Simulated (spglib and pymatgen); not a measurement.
**BiPd6Pb in P4/mmm**

Space group P4/mmm (No. 123); a = b = 4.0934 Å, c = 8.1764 Å, α = β = γ = 90.00°

```json
[
 {"atom": "Bi", "site": "1a", "symmetry": "4/mmm", "x": "0.0000", "y": "0.0000", "z": "0.0000"},
 {"atom": "Pd", "site": "1c", "symmetry": "4/mmm", "x": "0.5000", "y": "0.5000", "z": "0.0000"},
 {"atom": "Pd", "site": "1d", "symmetry": "4/mmm", "x": "0.5000", "y": "0.5000", "z": "0.5000"},
 {"atom": "Pd", "site": "4i", "symmetry": "2mm.", "x": "0.0000", "y": "0.5000", "z": "0.2506"},
 {"atom": "Pb", "site": "1b", "symmetry": "4/mmm", "x": "0.0000", "y": "0.0000", "z": "0.5000"}
]
```

Problem. Generate every atomic position in the conventional cell.

Solution. 8 atoms, in fractional coordinates:

```json
[
 {"atom": "Bi", "x": "0.0000", "y": "0.0000", "z": "0.0000"},
 {"atom": "Pd", "x": "0.5000", "y": "0.5000", "z": "0.0000"},
 {"atom": "Pd", "x": "0.5000", "y": "0.5000", "z": "0.5000"},
 {"atom": "Pd", "x": "0.0000", "y": "0.5000", "z": "0.2506"},
 {"atom": "Pd", "x": "0.0000", "y": "0.5000", "z": "0.7494"},
 {"atom": "Pd", "x": "0.5000", "y": "0.0000", "z": "0.2506"},
 {"atom": "Pd", "x": "0.5000", "y": "0.0000", "z": "0.7494"},
 {"atom": "Pb", "x": "0.0000", "y": "0.0000", "z": "0.5000"}
]
```

The structure is the DFT-relaxed one (GGA, GGA+U or r2SCAN) of Materials Project entry mp-1227313. Analysis: spglib and pymatgen, 0.01 Å.
